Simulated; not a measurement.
A self-consistent single point of a (001) slab of Ca (cut from a parent of space group no. 225; 4 atoms in the cell) with the unnamed code.

Method of the run: PBE (plane waves, PAW; the unnamed code).

The change in words: lattice scaled in the plane by 0.98. Reference geometry:
```
Ca
1.0
    3.90082     0.00000     0.00000
   -3.90082     3.90082     0.00000
    0.00000     0.00000    22.36530
Ca
4
Direct
  0.00000   0.00000   0.43766
  0.00000   0.50000   0.31299
  0.00000   0.00000   0.68702
  0.00000   0.50000   0.56234
```

Reference input (self-consistent single point, DFT, PBE, plane waves, default PAW files): kpoints.mp_grid.grid = 9 9 1; hamiltonian.xc = pbe; hamiltonian.pseudopotentials = {kind: paw} (the program's default PAW files); scf.occupations.method = fermi_dirac; scf.occupations.width = 0.1 eV. This run's input differs from it in these lines:

```diff
@@ -3,4 +3,4 @@
   lattice:
-    - [3.900818, 0.000000, 0.000000]
-    - [-3.900818, 3.900818, 0.000000]
+    - [3.822802, 0.000000, 0.000000]
+    - [-3.822802, 3.822802, 0.000000]
     - [0.000000, 0.000000, 22.365300]
```

Output (repeated stretches shortened):

```
SCF iter   1: F=—  HF=-7266.673178 eV  |F-HF|=—  |Δ(HF+E_count)|=         —  Δρ=2.05e-3  dr2=3.27e-1  ethr=1.77e-3  ⟨swp⟩=11.4  Hψ=4402  notcnv=0
all-band conjugate gradients solve this SCF's bands
automatic band count: the SCF goes on with 28 bands, as 24 were too few: the levels above may hold too much charge
preconditioner: auto → LDOS
SCF iter   2: F=—  HF=-7266.657843 eV  |F-HF|=—  |Δ(HF+E_count)|=   1.53e-2  Δρ=8.73e-4  dr2=9.93e-3  ethr=8.17e-4  ⟨swp⟩=2.1  Hψ=572  notcnv=0
   [... lines left out ...]
SCF iter   4: F=—  HF=-7266.657339 eV  |F-HF|=—  |Δ(HF+E_count)|=   3.40e-4  Δρ=8.85e-5  dr2=2.89e-4  ethr=6.84e-6  ⟨swp⟩=2.0  Hψ=492  notcnv=0
SCF iter   5: F=—  HF=-7266.657348 eV  |F-HF|=—  |Δ(HF+E_count)|=   9.66e-6  Δρ=2.16e-5  dr2=5.27e-6  ethr=7.22e-7  ⟨swp⟩=1.5  Hψ=435  notcnv=0
SCF iter   6: F=—  HF=-7266.657490 eV  |F-HF|=—  |Δ(HF+E_count)|=   1.42e-4  Δρ=6.37e-6  dr2=3.73e-7  ethr=1.32e-8  ⟨swp⟩=2.4  Hψ=551  notcnv=0
SCF iter   7: F=-7266.657490 eV  HF=-7266.657490 eV  |F-HF|=2.80e-8  |Δ(HF+E_count)|=   2.29e-8  Δρ=2.22e-6  dr2=5.34e-8  ethr=2.50e-10  ⟨swp⟩=9.3  Hψ=2014  notcnv=0
SCF 1 converged in 7 iterations: F = -7266.657490 eV  dr2 = 5.34e-8
Free energy (F): -7266.657490 eV
Internal energy: -7266.496550 eV  (E = F + TS)
E sigma→0 (E₀):  -7266.577020 eV
Entropy (-TS):   -0.160940 eV (-40.235 meV/atom)
Fermi energy:    1.324990 eV
--- Forces (eV/Å), atoms counted from 1 ---
  atom   1  Ca     0.00000000     0.00000000    -0.08848653
  atom   2  Ca    -0.00000000     0.00000000     0.04183620
  atom   3  Ca     0.00000000     0.00000000    -0.04183620
  atom   4  Ca     0.00000000     0.00000000     0.08848653
--- Stress (GPa, compression-positive) ---
        0.028089      -0.000000       0.000000
        0.000000       0.028089       0.000000
        0.000000       0.000000      -0.049826
  P = ⅓ Tr σ = 0.0021 GPa (0.021 kbar)
  The stress holds the Pulay correction. Without it, at fixed plane waves, as pw.x and ABINIT print it: P = -0.0011 GPa
```

The run converged in 7 iterations. Against the reference run the free energy goes down by 3.6 meV/atom and the largest force goes from 0.094 to 0.088 eV/Å.

The starting cell comes from a database of computed structures (which also holds hypothetical and non-ambient phases and stackings), without a prior relaxation at this level. The slab is cut from that crystal, and its faces are unrelaxed. Its lattice was rescaled in the plane by a random factor within 2.5 % of one. For this run, on top of that: lattice scaled in the plane by 0.98.

Keys are those of the unnamed code.
